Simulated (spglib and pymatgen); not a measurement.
Space group P4/mbm (No. 127); a = 7.477 Å, b = 7.477 Å, c = 4.571 Å, α = 90.00°, β = 90.00°, γ = 90.00°

```json
[
 {"atom": "La", "site": "4h", "symmetry": "m.2m", "x": "0.1782", "y": "0.3218", "z": "0.5000"},
 {"atom": "Sc", "site": "2a", "symmetry": "4/m..", "x": "0.0000", "y": "0.0000", "z": "0.0000"},
 {"atom": "Si", "site": "4g", "symmetry": "m.2m", "x": "0.3830", "y": "0.1170", "z": "0.0000"}
]
```

Problem. Describe the stacking of atomic layers parallel to (110) and the surface mesh of an ideal cut.

Solution. Surface mesh 4.571 Å × 10.574 Å, angle 90.0°, area 48.34 Å². The stacking repeats (up to a lateral shift) every 5.287 Å. Layers (atoms within 0.1 Å grouped), per mesh:

| layer | height (Å) | atoms | gap to next (Å) |
|---|---|---|---|
| 1 | 0.00 | Si | 0.65 |
| 2 | 0.65 | La | 0.76 |
| 3 | 1.41 | Sc2 | 0.76 |
| 4 | 2.17 | La | 0.65 |
| 5 | 2.81 | Si | 1.24 |
| 6 | 4.05 | La2 Si2 | 1.24 |

Structure: Materials Project mp-1205647, relaxed with DFT. By spglib and pymatgen, symprec 0.01 Å.
